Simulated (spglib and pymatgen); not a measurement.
# Ba2HoMoO6 in Fm-3m

Space group Fm-3m (No. 225); a = b = c = 8.488 Å, α = β = γ = 90.00°

```json
[
 {"atom": "Ba", "site": "8c", "symmetry": "-43m", "x": "0.2500", "y": "0.2500", "z": "0.2500"},
 {"atom": "Ho", "site": "4b", "symmetry": "m-3m", "x": "0.5000", "y": "0.5000", "z": "0.5000"},
 {"atom": "Mo", "site": "4a", "symmetry": "m-3m", "x": "0.0000", "y": "0.0000", "z": "0.0000"},
 {"atom": "O", "site": "24e", "symmetry": "4m.m", "x": "0.0000", "y": "0.0000", "z": "0.2366"}
]
```

Expand the sites to the full conventional cell.

40 atoms, in fractional coordinates:

```
atom       x       y       z
----  ------  ------  ------
Ba    0.2500  0.2500  0.2500
Ba    0.2500  0.2500  0.7500
Ba    0.2500  0.7500  0.2500
Ba    0.2500  0.7500  0.7500
Ba    0.7500  0.2500  0.2500
Ba    0.7500  0.2500  0.7500
Ba    0.7500  0.7500  0.2500
Ba    0.7500  0.7500  0.7500
Ho    0.0000  0.0000  0.5000
Ho    0.0000  0.5000  0.0000
Ho    0.5000  0.0000  0.0000
Ho    0.5000  0.5000  0.5000
Mo    0.0000  0.0000  0.0000
Mo    0.0000  0.5000  0.5000
Mo    0.5000  0.0000  0.5000
Mo    0.5000  0.5000  0.0000
O     0.0000  0.0000  0.2366
O     0.0000  0.0000  0.7634
O     0.0000  0.2366  0.0000
O     0.0000  0.2634  0.5000
O     0.0000  0.5000  0.2634
O     0.0000  0.5000  0.7366
O     0.0000  0.7366  0.5000
O     0.0000  0.7634  0.0000
O     0.2366  0.0000  0.0000
O     0.2366  0.5000  0.5000
O     0.2634  0.0000  0.5000
O     0.2634  0.5000  0.0000
O     0.5000  0.0000  0.2634
O     0.5000  0.0000  0.7366
O     0.5000  0.2366  0.5000
O     0.5000  0.2634  0.0000
O     0.5000  0.5000  0.2366
O     0.5000  0.5000  0.7634
O     0.5000  0.7366  0.0000
O     0.5000  0.7634  0.5000
O     0.7366  0.0000  0.5000
O     0.7366  0.5000  0.0000
O     0.7634  0.0000  0.0000
O     0.7634  0.5000  0.5000
```

Coordinates from mp-1205837 of the Materials Project (computed, not measured). Analysis: spglib and pymatgen, 0.01 Å.
